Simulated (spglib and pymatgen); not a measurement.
Space group P6₃ (No. 173); a = b = 9.996 Å, c = 5.836 Å, α = β = 90.00°, γ = 120.00°

| atom | site | symmetry | x | y | z |
|---|---|---|---|---|---|
| Gd | 6c | 1 | 0.3568 | 0.1299 | 0.2491 |
| Cu | 2a | 3.. | 0.0000 | 0.0000 | 0.2058 |
| Ge | 2b | 3.. | 0.3333 | 0.6667 | 0.3323 |
| S | 6c | 1 | 0.1611 | 0.2561 | 0.2190 |
| S | 6c | 1 | 0.1002 | 0.5192 | 0.4914 |
| S | 2b | 3.. | 0.6667 | 0.3333 | 0.4545 |

Problem. Generate every atomic position in the conventional cell.

Solution. 24 atoms, in fractional coordinates:

```json
[
 {"atom": "Gd", "x": "0.1299", "y": "0.7731", "z": "0.7491"},
 {"atom": "Gd", "x": "0.2269", "y": "0.3568", "z": "0.7491"},
 {"atom": "Gd", "x": "0.3568", "y": "0.1299", "z": "0.2491"},
 {"atom": "Gd", "x": "0.6432", "y": "0.8701", "z": "0.7491"},
 {"atom": "Gd", "x": "0.7731", "y": "0.6432", "z": "0.2491"},
 {"atom": "Gd", "x": "0.8701", "y": "0.2269", "z": "0.2491"},
 {"atom": "Cu", "x": "0.0000", "y": "0.0000", "z": "0.2058"},
 {"atom": "Cu", "x": "0.0000", "y": "0.0000", "z": "0.7058"},
 {"atom": "Ge", "x": "0.3333", "y": "0.6667", "z": "0.3323"},
 {"atom": "Ge", "x": "0.6667", "y": "0.3333", "z": "0.8323"},
 {"atom": "S", "x": "0.0950", "y": "0.8389", "z": "0.2190"},
 {"atom": "S", "x": "0.1611", "y": "0.2561", "z": "0.2190"},
 {"atom": "S", "x": "0.2561", "y": "0.0950", "z": "0.7190"},
 {"atom": "S", "x": "0.7439", "y": "0.9050", "z": "0.2190"},
 {"atom": "S", "x": "0.8389", "y": "0.7439", "z": "0.7190"},
 {"atom": "S", "x": "0.9050", "y": "0.1611", "z": "0.7190"},
 {"atom": "S", "x": "0.1002", "y": "0.5192", "z": "0.4914"},
 {"atom": "S", "x": "0.4190", "y": "0.8998", "z": "0.4914"},
 {"atom": "S", "x": "0.4808", "y": "0.5810", "z": "0.4914"},
 {"atom": "S", "x": "0.5192", "y": "0.4190", "z": "0.9914"},
 {"atom": "S", "x": "0.5810", "y": "0.1002", "z": "0.9914"},
 {"atom": "S", "x": "0.8998", "y": "0.4808", "z": "0.9914"},
 {"atom": "S", "x": "0.3333", "y": "0.6667", "z": "0.9545"},
 {"atom": "S", "x": "0.6667", "y": "0.3333", "z": "0.4545"}
]
```

The structure is the DFT-relaxed one (GGA, GGA+U or r2SCAN) of Materials Project entry mp-573114. (spglib and pymatgen; tolerance 0.01 Å.)
